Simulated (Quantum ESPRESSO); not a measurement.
Field gradients of Sr₂MgH₆ from a PBE PAW density (pw.x of a modified build of Quantum ESPRESSO, JTH datasets) with the all-electron reconstruction of Petrilli and co-workers. The input of pw.x:

```
&CONTROL
  calculation = 'scf'
  prefix = 'x'
  pseudo_dir = './pseudo'
  outdir = './out'
  tprnfor = .true.
/
&SYSTEM
  ibrav = 0
  nat = 9
  ntyp = 3
  ecutwfc = 60
  ecutrho = 240
  occupations = 'fixed'
  nbnd = 22
/
&ELECTRONS
  conv_thr = 1e-11
/
ATOMIC_SPECIES
Sr 87.620 Sr.GGA_PBE-JTH.UPF
Mg 24.305 Mg.GGA_PBE-JTH.UPF
H 1.008 H.GGA_PBE-JTH.UPF
CELL_PARAMETERS angstrom
    5.420685541314     0.000000000000     0.000000000000
   -2.710342770657     4.694451384705     0.000000000000
    0.000000000000     0.000000000000     4.272239400000
ATOMIC_POSITIONS crystal
Sr     0.666667000000     0.333333000000     0.263092776300
Sr     0.333333666667     0.666666333333     0.736907223700
Mg     0.000000333333    -0.000000333333     0.000000000000
H      0.822007514783     0.644014029567     0.764140792800
H      0.177993151883     0.355985303767     0.235859207200
H      0.355985970433     0.177992485217     0.764140792800
H      0.644014696233     0.822006848117     0.235859207200
H      0.822007514783     0.177992485217     0.764140792800
H      0.177993151883     0.822006848117     0.235859207200
K_POINTS automatic
5 5 6 0 0 0
```
The cell was made here from a computed Materials Project entry: strained by +2 % along the unique axis and by -1 % across it, atoms relaxed (PBE without dispersion, pw.x of Quantum ESPRESSO, symmetry kept). The parent is Sr2MgH6 in P-3m1; whether this form has been observed was not checked. Stability against distortions was not tested.

Vzz is the sum of three terms, each taken along its main axis: the smooth valence density, the ions (nucleus and frozen core) with the augmentation charges of all other spheres, and the all-electron minus smooth density in the atom's own sphere. The split hangs on the datasets.  Cores are frozen. Against all-electron runs on small test molecules, this scheme's |Vzz| missed by −3 to +1 % on H. Sr, Mg had no test against all-electron runs.

```
site                        smooth valence density  ions and other spheres  own sphere  Vzz (a.u.)
--------------------------  ----------------------  ----------------------  ----------  ----------
Sr (atoms 1, 2)                             -0.019                   0.015           ?           ?
Mg (atom 3)                                  0.119                  -0.114           ?           ?
H (atoms 4, 5, 6, 7, 8, 9)                  -0.036                   0.066           ?           ?
```

### Question
Complete the blanks.

### Answer

- Sr (atoms 1, 2), own sphere: -0.250
- Sr (atoms 1, 2), Vzz (a.u.): -0.254
- Mg (atom 3), own sphere: 0.087
- Mg (atom 3), Vzz (a.u.): 0.092
- H (atoms 4, 5, 6, 7, 8, 9), own sphere: 0.000
- H (atoms 4, 5, 6, 7, 8, 9), Vzz (a.u.): 0.030
